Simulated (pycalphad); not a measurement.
All values are pycalphad results on the COST 507 light-alloy database (1999) (1 atm), not direct measurements. The data set is of 1999 and partly superseded. Not assessed as a whole: an extrapolation from subsystems, which can miss ternary compounds. Amounts are mole fractions of atoms. Diffusion is slow at the low end, where real alloys seldom reach equilibrium.

### Question
Give the equilibrium state of Mg-2.42Cr-1.01Zn (at.%) at 877 °C.

### Answer
```
T = 1150.00 K, P = 101325 Pa, N = 1 mol of atoms
G = -59319 J/mol, H = 33578 J/mol, S = 80.78 J/(mol K)  (SER reference)
chemical potentials (J/mol): Mg -58979, Cr -45455, Zn -125082
phase             fraction      x(Mg)      x(Cr)      x(Zn)
LIQUID              0.9759     0.9896   6.12e-05     0.0103
BCC_A2              0.0241    4.9e-05     1.0000   1.56e-07
```

### Question
Give the equilibrium state of Mg-2.42Cr-1.01Zn (at.%) at 177 °C.

### Answer
```
T = 450.00 K, P = 101325 Pa, N = 1 mol of atoms
G = -15692 J/mol, H = 3878 J/mol, S = 43.49 J/(mol K)  (SER reference)
chemical potentials (J/mol): Mg -15590, Cr -11407, Zn -35740
phase             fraction      x(Mg)      x(Cr)      x(Zn)
HCP_A3              0.9745     0.9903   2.02e-05     0.0097
BCC_A2              0.0242   3.69e-05     1.0000   5.54e-07
MGZN                0.0013     0.4800       none     0.5200
```

Database names, with the compositions (at.%) that they take in these runs: MGZN: Zn 52 Mg 48. BCC_A2 is bcc; HCP_A3 is hcp. An entry "none" or "no" means that the model of the phase leaves that element out.
